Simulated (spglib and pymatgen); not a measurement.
```cif
data_Pd8Yb20
_chemical_formula_sum 'Yb20 Pd8'
_space_group_name_H-M_alt 'C2/c'
_space_group_IT_number 15
_space_group_name_Hall '-C 2yc'
_cell_length_a 16.35851
_cell_length_b 6.55684
_cell_length_c 7.58078
_cell_angle_alpha 90.000
_cell_angle_beta 97.367
_cell_angle_gamma 90.000
loop_
_atom_site_label
_atom_site_type_symbol
_atom_site_symmetry_multiplicity
_atom_site_Wyckoff_symbol
_atom_site_fract_x
_atom_site_fract_y
_atom_site_fract_z
_atom_site_occupancy
Yb1 Yb 8 f 0.09083 0.11216 0.41957 1
Yb2 Yb 8 f 0.28296 0.08141 0.18086 1
Yb3 Yb 4 e 0.00000 0.57939 0.25000 1
Pd1 Pd 8 f 0.11024 0.29319 0.08076 1
```

Question: Describe the stacking of atomic layers parallel to (100) and the surface mesh of an ideal cut.

Answer: Surface mesh 6.557 Å × 7.581 Å, angle 90.0°, area 49.71 Å². The stacking repeats (up to a lateral shift) every 8.112 Å. Layers (atoms within 0.1 Å grouped), per mesh:

```tsv
layer	height (Å)	atoms	gap to next (Å)
1	0.00	Pd2	0.31
2	0.31	Yb2	1.47
3	1.79	Yb2	1.47
4	3.26	Yb2	0.31
5	3.58	Pd2	1.73
6	5.31	Yb2	1.07
7	6.38	Yb2	1.73
```

Structure: Materials Project mp-1104397, relaxed with DFT. Worked out with spglib and pymatgen to 0.01 Å.
